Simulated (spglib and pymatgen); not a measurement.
Input:

```
LuTe2
1.0
    4.41590     0.00000     0.00000
    0.00000     4.41590     0.00000
    0.00000     0.00000     8.71555
Lu Te
2 4
Direct
  0.00000   0.50000   0.27084
  0.50000   0.00000   0.72916
  0.50000   0.50000   0.00000
  0.00000   0.00000   0.00000
  0.00000   0.50000   0.62761
  0.50000   0.00000   0.37239
```

Problem. Determine the space group and list the independent atoms.

Solution. Tetragonal, point group 4/mmm, Pearson symbol tP6; the primitive cell holds 6 atoms. Sites, in one of the equivalent choices of origin:

Space group P4/nmm, origin choice 1 (No. 129); a = b = 4.4159 Å, c = 8.7156 Å, α = β = γ = 90.00°

```json
[
 {"atom": "Lu", "site": "2c", "symmetry": "4mm", "x": "0.0000", "y": "0.5000", "z": "0.2708"},
 {"atom": "Te", "site": "2a", "symmetry": "-4m2", "x": "0.0000", "y": "0.0000", "z": "0.0000"},
 {"atom": "Te", "site": "2c", "symmetry": "4mm", "x": "0.5000", "y": "0.0000", "z": "0.3724"}
]
```

The structure is the DFT-relaxed one (GGA, GGA+U or r2SCAN) of Materials Project entry mp-973750. By spglib and pymatgen, symprec 0.01 Å.
